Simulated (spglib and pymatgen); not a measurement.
# Sm$_{5}$Rh$_{4}$ in Pnma

Space group Pnma (No. 62); a = 7.4309 Å, b = 14.7172 Å, c = 7.5828 Å, α = 90.00°, β = 90.00°, γ = 90.00°

```
atom  site  symmetry       x       y       z
----  ----  --------  ------  ------  ------
Sm      8d         1  0.1610  0.6220  0.3313
Sm      8d         1  0.4901  0.0924  0.3199
Sm      4c       .m.  0.1774  0.2500  0.4870
Rh      8d         1  0.1795  0.0390  0.5331
Rh      4c       .m.  0.0442  0.2500  0.9002
Rh      4c       .m.  0.3043  0.2500  0.1458
```

**Question.** Expand the sites to the full conventional cell.

**Answer.** 36 atoms, in fractional coordinates:

| atom | x | y | z |
|---|---|---|---|
| Sm | 0.1610 | 0.6220 | 0.3313 |
| Sm | 0.1610 | 0.8780 | 0.3313 |
| Sm | 0.3390 | 0.1220 | 0.8313 |
| Sm | 0.3390 | 0.3780 | 0.8313 |
| Sm | 0.6610 | 0.6220 | 0.1687 |
| Sm | 0.6610 | 0.8780 | 0.1687 |
| Sm | 0.8390 | 0.1220 | 0.6687 |
| Sm | 0.8390 | 0.3780 | 0.6687 |
| Sm | 0.0099 | 0.5924 | 0.8199 |
| Sm | 0.0099 | 0.9076 | 0.8199 |
| Sm | 0.4901 | 0.0924 | 0.3199 |
| Sm | 0.4901 | 0.4076 | 0.3199 |
| Sm | 0.5099 | 0.5924 | 0.6801 |
| Sm | 0.5099 | 0.9076 | 0.6801 |
| Sm | 0.9901 | 0.0924 | 0.1801 |
| Sm | 0.9901 | 0.4076 | 0.1801 |
| Sm | 0.1774 | 0.2500 | 0.4870 |
| Sm | 0.3226 | 0.7500 | 0.9870 |
| Sm | 0.6774 | 0.2500 | 0.0130 |
| Sm | 0.8226 | 0.7500 | 0.5130 |
| Rh | 0.1795 | 0.0390 | 0.5331 |
| Rh | 0.1795 | 0.4610 | 0.5331 |
| Rh | 0.3205 | 0.5390 | 0.0331 |
| Rh | 0.3205 | 0.9610 | 0.0331 |
| Rh | 0.6795 | 0.0390 | 0.9669 |
| Rh | 0.6795 | 0.4610 | 0.9669 |
| Rh | 0.8205 | 0.5390 | 0.4669 |
| Rh | 0.8205 | 0.9610 | 0.4669 |
| Rh | 0.0442 | 0.2500 | 0.9002 |
| Rh | 0.4558 | 0.7500 | 0.4002 |
| Rh | 0.5442 | 0.2500 | 0.5998 |
| Rh | 0.9558 | 0.7500 | 0.0998 |
| Rh | 0.1957 | 0.7500 | 0.6458 |
| Rh | 0.3043 | 0.2500 | 0.1458 |
| Rh | 0.6957 | 0.7500 | 0.8542 |
| Rh | 0.8043 | 0.2500 | 0.3542 |

Structure: Materials Project mp-1196525, relaxed with DFT. (spglib and pymatgen; tolerance 0.01 Å.)
